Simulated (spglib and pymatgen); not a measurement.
```
Li3(CuO2)2
1.0
    2.34015    -4.73111     0.00000
    2.34015     4.73111     0.00000
   -1.30441     0.00000     4.51822
Li Cu O
3 2 4
Cartesian
  1.68794  -0.35057   2.25911
  2.34015   4.40475   0.00000
  1.68794  -4.33946   2.25911
  1.68794   2.31673   2.25911
  2.34015  -2.35278   0.00000
  3.22136  -1.11048   1.19850
  0.15453  -1.11048   3.31971
  0.76192   1.06772   1.21599
  2.61397   1.06772   3.30223
```

Problem. Give the reciprocal lattice vectors (with 2π) and the volume of the Brillouin zone.

Solution. rows in 1/Å:
```
 1.3425  -0.6640   0.3876
 1.3425   0.6640   0.3876
 0.0000   0.0000   1.3906
```

Zone volume 2.479 Å⁻³.

Problem. Reduce the Γ-centred 6×6×6 Monkhorst–Pack mesh by symmetry and time reversal: how many points are left?

Solution. 68 of 216.

Coordinates from mp-25317 of the Materials Project (computed, not measured). Analysis: spglib and pymatgen, 0.01 Å.
